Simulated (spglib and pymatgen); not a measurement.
MgTi(BiO3)2: one structure

```
MgTi(BiO3)2
1.0
    2.81520     1.62536     4.71555
   -2.81520     1.62536     4.71555
    0.00000    -3.25071     4.71555
Mg Ti Bi O
1 1 2 6
Direct
  0.78620   0.78620   0.78620
  0.28499   0.28499   0.28499
  0.50334   0.50334   0.50334
  0.01051   0.01051   0.01051
  0.98728   0.55908   0.12142
  0.12142   0.98728   0.55908
  0.55908   0.12142   0.98728
  0.45481   0.62335   0.08223
  0.08223   0.45481   0.62335
  0.62335   0.08223   0.45481
```

Question: Give the reciprocal lattice vectors (with 2π) and the volume of the Brillouin zone.

Answer: rows in 1/Å:
```
 1.1159   0.6443   0.4441
-1.1159   0.6443   0.4441
 0.0000  -1.2886   0.4441
```

Zone volume 1.916 Å⁻³.

Question: How many irreducible k-points remain of a Γ-centred 7×7×7 mesh, with time reversal?

Answer: 60 of 343.

Question: Which high-symmetry points and path would a band plot use?

Answer: One answer among several that fit: the path of Hinuma et al. (seekpath, lattice type hR1): Γ–T, T–H_2, H_0–L, L–Γ, Γ–S_0, S_2–F, F–Γ.

| point | k1 | k2 | k3 |
|---|---|---|---|
| Γ | 0.0000 | 0.0000 | 0.0000 |
| T | 0.5000 | 0.5000 | 0.5000 |
| H_2 | 0.7541 | 0.2459 | 0.5000 |
| H_0 | 0.5000 | -0.2459 | 0.2459 |
| L | 0.5000 | 0.0000 | 0.0000 |
| S_0 | 0.3729 | -0.3729 | 0.0000 |
| S_2 | 0.6271 | 0.0000 | 0.3729 |
| F | 0.5000 | 0.0000 | 0.5000 |

The structure is the DFT-relaxed one (GGA, GGA+U or r2SCAN) of Materials Project entry mp-1222010. (spglib and pymatgen; tolerance 0.01 Å.)
